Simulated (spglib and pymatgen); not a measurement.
Space group Pmmm (No. 47); a = 3.912 Å, b = 3.979 Å, c = 11.901 Å, α = 90.00°, β = 90.00°, γ = 90.00°

| atom | site | symmetry | x | y | z |
|---|---|---|---|---|---|
| Ba | 2q | mm2 | 0.0000 | 0.0000 | 0.1790 |
| La | 1c | mmm | 0.0000 | 0.0000 | 0.5000 |
| Cu | 2t | mm2 | 0.5000 | 0.5000 | 0.3443 |
| Cu | 1f | mmm | 0.5000 | 0.5000 | 0.0000 |
| O | 2t | mm2 | 0.5000 | 0.5000 | 0.1576 |
| O | 1b | mmm | 0.5000 | 0.0000 | 0.0000 |
| O | 2s | mm2 | 0.5000 | 0.0000 | 0.3663 |
| O | 2r | mm2 | 0.0000 | 0.5000 | 0.3691 |

**Question.** List all atoms of the conventional cell.

**Answer.** 13 atoms, in fractional coordinates:

```
atom       x       y       z
----  ------  ------  ------
Ba    0.0000  0.0000  0.1790
Ba    0.0000  0.0000  0.8210
La    0.0000  0.0000  0.5000
Cu    0.5000  0.5000  0.3443
Cu    0.5000  0.5000  0.6557
Cu    0.5000  0.5000  0.0000
O     0.5000  0.5000  0.1576
O     0.5000  0.5000  0.8424
O     0.5000  0.0000  0.0000
O     0.5000  0.0000  0.3663
O     0.5000  0.0000  0.6337
O     0.0000  0.5000  0.3691
O     0.0000  0.5000  0.6309
```

The structure is the DFT-relaxed one (GGA, GGA+U or r2SCAN) of Materials Project entry mp-622210. Worked out with spglib and pymatgen to 0.01 Å.
